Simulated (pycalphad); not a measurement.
All values are pycalphad results on the COST 507 light-alloy database (1999) (1 atm), not direct measurements. The database dates from 1999; later assessments differ in places, in temperatures and in the compounds included. Amounts are mole fractions of atoms. Kinetics are ignored, which matters at the lower temperatures.

Give the equilibrium state of Al-14Zn (at.%) at 380 K.

fcc, fraction 0.877, with 2.0 Zn at.%; hcp (Zn), fraction 0.123, with 99.87 Zn at.%.

Give the equilibrium state of Al-14Zn (at.%) at 860 K.

fcc, fraction 0.588, with 8.6 Zn at.%; liquid, fraction 0.412, with 21.7 Zn at.%.
